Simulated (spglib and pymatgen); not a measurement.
Data:

```
CELL_PARAMETERS angstrom
      9.79269     0.00000     0.00000
     -4.89634     8.48072     0.00000
      0.00000     0.00000     7.63470
ATOMIC_POSITIONS crystal
  K  0.14713 0.85287 0.45529
  K  0.29426 0.14713 0.95529
  K  0.14713 0.29426 0.45529
  K  0.85287 0.14713 0.95529
  K  0.70574 0.85287 0.45529
  K  0.85287 0.70574 0.95529
  K  0.52786 0.47214 0.63439
  K  0.05572 0.52786 0.13439
  K  0.52786 0.05572 0.63439
  K  0.47214 0.52786 0.13439
  K  0.94428 0.47214 0.63439
  K  0.47214 0.94428 0.13439
  Zn 0.33333 0.66667 0.74908
  Zn 0.66667 0.33333 0.24908
  S  0.33333 0.66667 0.43273
  S  0.66667 0.33333 0.93273
  S  0.19792 0.80208 0.84735
  S  0.39584 0.19792 0.34735
  S  0.19792 0.39584 0.84735
  S  0.80208 0.19792 0.34735
  S  0.60416 0.80208 0.84735
  S  0.80208 0.60416 0.34735
```

**Question.** Reduce this cell to its standard setting and name the space group.

**Answer.** Hexagonal, point group 6mm, Pearson symbol hP22; the primitive cell holds 22 atoms. Sites, in one of the equivalent choices of origin:

Space group P6₃mc (No. 186); a = b = 9.793 Å, c = 7.635 Å, α = β = 90.00°, γ = 120.00°

| atom | site | symmetry | x | y | z |
|---|---|---|---|---|---|
| K | 6c | .m. | 0.1471 | 0.2943 | 0.4553 |
| K | 6c | .m. | 0.0557 | 0.5279 | 0.1344 |
| Zn | 2b | 3m. | 0.6667 | 0.3333 | 0.2491 |
| S | 2b | 3m. | 0.3333 | 0.6667 | 0.4327 |
| S | 6c | .m. | 0.3958 | 0.1979 | 0.3474 |

The structure is the DFT-relaxed one (GGA, GGA+U or r2SCAN) of Materials Project entry mp-1147618. (spglib and pymatgen; tolerance 0.01 Å.)
